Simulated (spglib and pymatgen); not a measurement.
Space group Immm (No. 71); a = 5.493 Å, b = 9.048 Å, c = 28.443 Å, α = β = γ = 90.00°

```
atom  site  symmetry       x       y       z
----  ----  --------  ------  ------  ------
Sm      4j       mm2  0.5000  0.0000  0.1685
Sm      2a       mmm  0.0000  0.0000  0.0000
Mn      4h       m2m  0.5000  0.2490  0.0000
Mn      8k        -1  0.2500  0.2500  0.2500
Mn      8l       m..  0.0000  0.2500  0.1667
Mn     16o         1  0.2493  0.2491  0.0833
Sn      4j       mm2  0.5000  0.0000  0.0559
Sn      4i       mm2  0.0000  0.0000  0.4446
Sn      4i       mm2  0.0000  0.0000  0.1120
Sn      4j       mm2  0.0000  0.5000  0.1101
Sn      4i       mm2  0.0000  0.0000  0.2239
Sn      4j       mm2  0.0000  0.5000  0.2200
Sn      4g       m2m  0.0000  0.3338  0.0000
Sn      8l       m..  0.0000  0.1664  0.3337
```

Question: Describe the stacking of atomic layers parallel to (010) and the surface mesh of an ideal cut.

Answer: Surface mesh 5.493 Å × 28.443 Å, angle 90.0°, area 156.24 Å². The stacking repeats (up to a lateral shift) every 4.524 Å. Layers (atoms within 0.1 Å grouped), per mesh:

```
layer  height (Å)     atoms  gap to next (Å)
-----  ----------  --------  ---------------
1            0.00  Sm3 Sn12             1.50
2            1.50       Sn3             0.76
3            2.26      Mn18             0.76
4            3.02       Sn3             1.50
```

Coordinates from mp-1198314 of the Materials Project (computed, not measured). (spglib and pymatgen; tolerance 0.01 Å.)
